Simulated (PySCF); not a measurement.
Gas-phase reaction: AlH(CH3)2 + 5 C3H4 (propyne) → AlCH3 + 4 C4H6 (butadiene)

Energies from PySCF, thermal terms from the rigid-rotor harmonic-oscillator model, ideal gas at 1 bar. † marks an energy on the PBE0/def2-TZVP geometry and frequencies; other levels use their own. MP2 and CCSD(T) freeze the core. 6-31G* has spherical d functions here. All species are closed-shell singlets. B3LYP is the form with VWN-RPA correlation. Methyl groups turn as free rotors in AlH(CH3)2. AlH(CH3)2, AlCH3: computed as isolated molecules; such fragments, hydroxides, amides, oligomers or adducts are transient or little studied in the gas. MP2 isn't extrapolated to the basis-set limit; its ΔH°(298 K) is -272.9 kJ in def2-SVP and -253.1 kJ in def2-TZVPP. CCSD(T) isn't extrapolated to the basis-set limit; its ΔH°(298 K) is -346.7 kJ in def2-SVP and -313.5 kJ in def2-TZVPP. The harmonic model lacks anharmonicity and excited electronic states, which grow with temperature; levels with a mode under 35 cm⁻¹ are left out. Internal rotation in C4H6 (butadiene) is treated as a harmonic vibration of one conformer, which makes the entropy rough.

```
level                ΔE electronic, kJ  ΔH°(298 K), kJ  ΔS°(298 K), J/K  ΔG°(1400 K), kJ
-------------------  -----------------  --------------  ---------------  ---------------
B3LYP/6-31G*                      -407            -368             -204              -68
BLYP/def2-TZVP†                   -348            -309             -198              -20
CCSD(T)/def2-TZVPP†               -352            -313             -198              -24
MP2/def2-SVP†                     -312            -273             -198               16
PBE/def2-SVP                      -422            -385             -201              -94
PBE0/def2-QZVP†                   -384            -346             -198              -57
PBE0/def2-SVP†                    -420            -381             -198              -92
PBE0/def2-TZVP                    -387            -348             -198              -59
r2SCAN/def2-TZVP†                 -373            -335             -198              -46
ωB97M-V/def2-TZVP†                -344            -305             -198              -16
ωB97X-V/def2-TZVP†                -346            -308             -198              -19
```
ΔH° is lowest at PBE/def2-SVP and highest at MP2/def2-SVP†. No reference value is set beside these.
